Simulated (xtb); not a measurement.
SnH2FCl, SMILES [F][SnH2][Cl]. All values are semi-empirical tight-binding results from xtb (GFN2-xTB unless named), good for trends rather than for accurate numbers. Geometry: GFN2-xTB.

Optimised geometry:

Bonds (Å): Sn1–F2 1.944, Sn1–Cl3 2.266, Sn1–H4 1.692, Sn1–H5 1.692. Bond angles (°): F2–Sn1–Cl3 103.1, F2–Sn1–H4 102.6, F2–Sn1–H5 102.6, Cl3–Sn1–H4 115.0, Cl3–Sn1–H5 115.0, H4–Sn1–H5 115.8.
Charge 0, spin multiplicity 1.

For metal compounds this method's bond lengths and energies can be far off.

**Question.** Estimate the properties. (Estimate from the structure and the level; the computed values follow.)

**Answer.** 
```yaml
point_group_as_xtb_finds_it: Cs
orbital_gap: 4.86 eV
zero_point_energy: 8.2 kcal/mol
G − E(el) at 298.15 K (modified RRHO): -10.6 kcal/mol
```

**Question.** Give the atomic charges and the Wiberg bond orders between heavy atoms. (An estimate is asked for; the answer gives what the named calculation found.)

**Answer.** charges (e) Sn1 0.35, F2 -0.32, Cl3 -0.12, H4 0.05, H5 0.05. Bond orders Sn1–F2 0.88, Sn1–Cl3 1.02.
